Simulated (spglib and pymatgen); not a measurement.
Space group Pm-3m (No. 221); a = b = c = 3.9589 Å, α = β = γ = 90.00°

```csv
atom,site,symmetry,x,y,z
La,1a,m-3m,0.0000,0.0000,0.0000
Ti,1b,m-3m,0.5000,0.5000,0.5000
O,3c,4/mm.m,0.0000,0.5000,0.5000
```

Question: Generate every atomic position in the conventional cell.

Answer: 5 atoms, in fractional coordinates:

| atom | x | y | z |
|---|---|---|---|
| La | 0.0000 | 0.0000 | 0.0000 |
| Ti | 0.5000 | 0.5000 | 0.5000 |
| O | 0.0000 | 0.5000 | 0.5000 |
| O | 0.5000 | 0.0000 | 0.5000 |
| O | 0.5000 | 0.5000 | 0.0000 |

The structure is the DFT-relaxed one (GGA, GGA+U or r2SCAN) of Materials Project entry mp-8020. (spglib and pymatgen; tolerance 0.01 Å.)
